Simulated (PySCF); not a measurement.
Gas-phase reaction: 3 SiCl + 4 ClF → 2 SiCl2F2 + SiCl3

Computed with PySCF and rigid-rotor harmonic-oscillator thermochemistry at 1 bar. † marks an energy on the PBE0/def2-TZVP geometry and frequencies; other levels use their own. CCSD(T) freezes the core. 6-31G* has spherical d functions here. Open shells (unrestricted): SiCl (multiplicity 2, electronic degeneracy 4), SiCl3 (multiplicity 2); the rest are closed-shell singlets. Spin-orbit splitting is ignored; it lowers the true energy and changes the entropy of SiCl. B3LYP is the form with VWN-RPA correlation. CCSD(T) isn't extrapolated to the basis-set limit; its ΔH°(298 K) is -2681.5 kJ in def2-SVP and -2779.0 kJ in def2-TZVPP. The harmonic model lacks anharmonicity and excited electronic states, which grow with temperature; levels with a mode under 35 cm⁻¹ are left out.

ΔH° and ΔS° at 298 K: B3LYP/def2-TZVP† -2662 kJ, -621 J/K; BLYP/def2-TZVP† -2535 kJ, -621 J/K; CCSD(T)/def2-TZVPP† -2779 kJ, -621 J/K; HF/6-31G* -2702 kJ, -630 J/K.

Problem. With the heat capacities included, give log10 K (1 bar) at 600, 1000, 1600, 2000, 2500 K from B3LYP/def2-TZVP†, BLYP/def2-TZVP†, CCSD(T)/def2-TZVPP†, HF/6-31G*.

Solution. 
```tsv
T (K)	B3LYP/def2-TZVP†	BLYP/def2-TZVP†	CCSD(T)/def2-TZVPP†	HF/6-31G*
600	199.5	188.5	209.7	202.5
1000	107.2	100.5	113.3	108.7
1600	55.5	51.4	59.3	56.3
2000	38.5	35.1	41.5	38.9
2500	24.9	22.2	27.3	25.1
```
